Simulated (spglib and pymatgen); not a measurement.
Space group R-3m, hexagonal axes (No. 166); a = 3.6396 Å, b = 3.6396 Å, c = 17.9649 Å, α = 90.00°, β = 90.00°, γ = 120.00°

| atom | site | symmetry | x | y | z |
|---|---|---|---|---|---|
| Sr | 3a | -3m | 0.0000 | 0.0000 | 0.0000 |
| Ce | 3b | -3m | 0.0000 | 0.0000 | 0.5000 |
| N | 6c | 3m | 0.0000 | 0.0000 | 0.2356 |

In the conventional cell, repeated periodically, the Ce atom at (0.0000, 0.0000, 0.5000) of the first cell is replaced by Sc; no atom relaxes.

Problem. Which space group has the crystal after this change?

Solution. Trigonal, point group -3m (order 12, from 12), Pearson symbol hP12. Sites in one of the equivalent settings:

Space group P-3m1 (No. 164); a = 3.640 Å, b = 3.640 Å, c = 17.965 Å, α = 90.00°, β = 90.00°, γ = 120.00°

```
atom  site  symmetry       x       y       z
----  ----  --------  ------  ------  ------
Sr      1a      -3m.  0.0000  0.0000  0.0000
Ce      2d       3m.  0.3333  0.6667  0.1667
N       2c       3m.  0.0000  0.0000  0.2356
N       2d       3m.  0.6667  0.3333  0.0977
Sr      2d       3m.  0.6667  0.3333  0.3333
Sc      1b      -3m.  0.0000  0.0000  0.5000
N       2d       3m.  0.3333  0.6667  0.4310
```

Coordinates from mp-11178 of the Materials Project (computed, not measured). Analysis: spglib and pymatgen, 0.01 Å.
